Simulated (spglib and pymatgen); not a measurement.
Space group Amm2 (No. 38); a = 4.076 Å, b = 4.069 Å, c = 21.384 Å, α = 90.00°, β = 90.00°, γ = 90.00°

```csv
atom,site,symmetry,x,y,z
Tb,2a,mm2,0.0000,0.0000,0.9964
Tb,2a,mm2,0.0000,0.0000,0.3297
Cu,2b,mm2,0.5000,0.5000,0.2757
Ge,2a,mm2,0.0000,0.0000,0.7152
Ge,2a,mm2,0.0000,0.0000,0.5996
Ge,2b,mm2,0.5000,0.5000,0.9538
Ge,2b,mm2,0.5000,0.5000,0.3844
Ge,2b,mm2,0.5000,0.5000,0.5990
Ge,2b,mm2,0.5000,0.5000,0.7152
```

**Question.** Generate every atomic position in the conventional cell.

**Answer.** 18 atoms, in fractional coordinates:

```json
[
 {"atom": "Tb", "x": "0.0000", "y": "0.0000", "z": "0.9964"},
 {"atom": "Tb", "x": "0.0000", "y": "0.5000", "z": "0.4964"},
 {"atom": "Tb", "x": "0.0000", "y": "0.0000", "z": "0.3297"},
 {"atom": "Tb", "x": "0.0000", "y": "0.5000", "z": "0.8297"},
 {"atom": "Cu", "x": "0.5000", "y": "0.0000", "z": "0.7757"},
 {"atom": "Cu", "x": "0.5000", "y": "0.5000", "z": "0.2757"},
 {"atom": "Ge", "x": "0.0000", "y": "0.0000", "z": "0.7152"},
 {"atom": "Ge", "x": "0.0000", "y": "0.5000", "z": "0.2152"},
 {"atom": "Ge", "x": "0.0000", "y": "0.0000", "z": "0.5996"},
 {"atom": "Ge", "x": "0.0000", "y": "0.5000", "z": "0.0996"},
 {"atom": "Ge", "x": "0.5000", "y": "0.0000", "z": "0.4538"},
 {"atom": "Ge", "x": "0.5000", "y": "0.5000", "z": "0.9538"},
 {"atom": "Ge", "x": "0.5000", "y": "0.0000", "z": "0.8844"},
 {"atom": "Ge", "x": "0.5000", "y": "0.5000", "z": "0.3844"},
 {"atom": "Ge", "x": "0.5000", "y": "0.0000", "z": "0.0990"},
 {"atom": "Ge", "x": "0.5000", "y": "0.5000", "z": "0.5990"},
 {"atom": "Ge", "x": "0.5000", "y": "0.0000", "z": "0.2152"},
 {"atom": "Ge", "x": "0.5000", "y": "0.5000", "z": "0.7152"}
]
```

The structure is the DFT-relaxed one (GGA, GGA+U or r2SCAN) of Materials Project entry mp-1079671. (spglib and pymatgen; tolerance 0.01 Å.)
